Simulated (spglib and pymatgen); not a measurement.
## Si2Rh3 structure problem

```
CELL_PARAMETERS angstrom
      3.96948     0.00000     0.00000
     -1.98474     3.43767     0.00000
      0.00000     0.00000     5.06209
ATOMIC_POSITIONS crystal
  Si 0.33333 0.66667 0.19911
  Si 0.66667 0.33333 0.80089
  Rh 0.33333 0.66667 0.67364
  Rh 0.66667 0.33333 0.32636
  Rh 0.00000 0.00000 0.00000
```

Task: Write the same structure as an XYZ file.

Result: 
```xyz
5
Lattice="3.9695 0.0000 0.0000 -1.9847 3.4377 0.0000 0.0000 0.0000 5.0621" Properties=species:S:1:pos:R:3 pbc="T T T"
Si     0.0000     2.2918     1.0079
Si     1.9847     1.1459     4.0542
Rh     0.0000     2.2918     3.4100
Rh     1.9847     1.1459     1.6521
Rh     0.0000     0.0000     0.0000
```

Coordinates from mp-1207013 of the Materials Project (computed, not measured). Analysis: spglib and pymatgen, 0.01 Å.
